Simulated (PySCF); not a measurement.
Gas-phase reaction: 2 SiCl3NH2 + 4 NH ⇌ 3 N2 + 2 SiH4 + 3 Cl2

Energies from PySCF (xtb for GFN2), thermal terms from the rigid-rotor harmonic-oscillator model, ideal gas at 1 bar. † marks an energy on the PBE0/def2-TZVP geometry and frequencies; other levels use their own. CCSD(T) freezes the core. Open shells (unrestricted): NH (multiplicity 3); the rest are closed-shell singlets. GFN2 has no spin-polarisation term. SiCl3NH2: computed as isolated molecules; such fragments, hydroxides, amides, oligomers or adducts are transient or little studied in the gas. CCSD(T) isn't extrapolated to the basis-set limit; its ΔH°(298 K) is -209.5 kJ in def2-SVP and -154.2 kJ in def2-TZVPP. The harmonic model lacks anharmonicity and excited electronic states, which grow with temperature; levels with a mode under 35 cm⁻¹ are left out. Internal rotation in SiCl3NH2 is treated as a harmonic vibration of one conformer, which makes the entropy rough.

ΔH° and ΔS° at 298 K: BLYP/def2-TZVP† -345 kJ, 208 J/K; CCSD(T)/def2-TZVPP† -154 kJ, 208 J/K; GFN2-xTB -890 kJ, 196 J/K; M06-2X/def2-TZVP† -142 kJ, 208 J/K.

Q: With the heat capacities included, give log10 K (1 bar) at 800, 1200, 1400, 1800, 2500 K from BLYP/def2-TZVP†, CCSD(T)/def2-TZVPP†, GFN2-xTB, M06-2X/def2-TZVP†.

A: 
```
T (K)  BLYP/def2-TZVP†  CCSD(T)/def2-TZVPP†  GFN2-xTB  M06-2X/def2-TZVP†
-----  ---------------  -------------------  --------  -----------------
800               32.5                 20.1      67.5               19.3
1200              24.5                 16.1      47.6               15.6
1400              22.1                 15.0      41.9               14.6
1800              19.0                 13.4      34.3               13.1
2500              15.8                 11.8      26.7               11.5
```
